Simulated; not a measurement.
Consider Na2SrPbBr6 (perovskite-derived) (P4/mmm).

```xyz
10
Lattice="6.0015 0.0000 0.0000 0.0000 6.0015 0.0000 0.0000 0.0000 12.0227" Properties=species:S:1:pos:R:3 pbc="T T T"
Na    0.0000    0.0000    8.9181
Na    0.0000    0.0000    3.1046
Sr    3.0007    3.0007    0.0000
Pb    3.0007    3.0007    6.0114
Br    3.0007    3.0007    9.0025
Br    3.0007    3.0007    3.0202
Br    3.0007    0.0000    0.0000
Br    3.0007    0.0000    6.0114
Br    0.0000    3.0007    0.0000
Br    0.0000    3.0007    6.0114
```

The structure was relaxed with PBE-D3(BJ). The runs that relaxed it are not among those shown. Spin-orbit coupling is left out unless a run names it. PAW set soft_2, made with PBE.

Gaps computed with an electronic-structure code without a self-energy: PBE 2.14 eV, PBE+SOC 1.41 eV and HSE06 2.91 eV.

**Question.** What gap should G0W0 on PBE give (2×2×2 mesh, 1292 empty bands, screening to 120 eV, default PAW files)?

About 3.47 eV: on its mesh the run moves the gap from 2.11 eV by +1.36 eV. Among the scalar-relativistic levels given, HSE06 is nearest (−0.56 eV). Spin-orbit coupling is not in that value; its −0.73 eV at the PBE level would bring it to about 2.74 eV. Bands and cutoff are finite, so the gap is not at the basis limit. The miss can reach some tenths of an eV and take either sign; the mesh is an error of its own. The 2×2×2 mesh is coarse for this cell (its supercell is 12 Å along the shortest edge). The RPA ε∞ on it, from the PBE start, is 2.90 and 5.07; such meshes misread the long-range screening, most where the gap is narrow. Where an edge is built on 6p states of lead, bismuth or thallium, scalar-relativistic gaps usually stand too wide, by a few tenths to over one eV. The many-body steps are scalar-relativistic: spin-orbit coupling is not in them.

Measured cost of this study's runs, whether or not they are used above (Na2SrPbBr6, 10 atoms, cutoff 420 eV), all on 4 threads of Arm Neoverse V2, shared host:

| run | level | k-mesh | empty bands | screening cutoff | frequencies | wall time |
| --- | --- | --- | --- | --- | --- | --- |
| SCF and bands | PBE | 4×4×2 | – | – | – | 16 s |
| G0W0 | PBE | 2×2×2 | 1292 | 120 eV | contour deformation | 15 min |
| SCF and bands | HSE06 | 4×4×2 | – | – | – | 3.2 min |
| SCF and bands | PBE, spin-orbit | 4×4×2 | – | – | – | 66 s |

[Paths, hosts, dates, memory and timing lines, banners, echoed tables and standing remarks are left out of the program output.]

[Logs are printed without paths, hosts, clocks, repeated set-up lines and the standing remarks that a program may print on its own settings, such as how far it seeks lower states.]

[Runs of the session that timed out or met a known fault of the program may be left out.]

[Cells called generated may have been cut or substituted from an entry of the Crystallography Open Database or the Materials Project.]

[Hosts, paths, dates, database ids (printed as entryN), source tags and the programs' standing remarks are cut or masked in the printed files.]
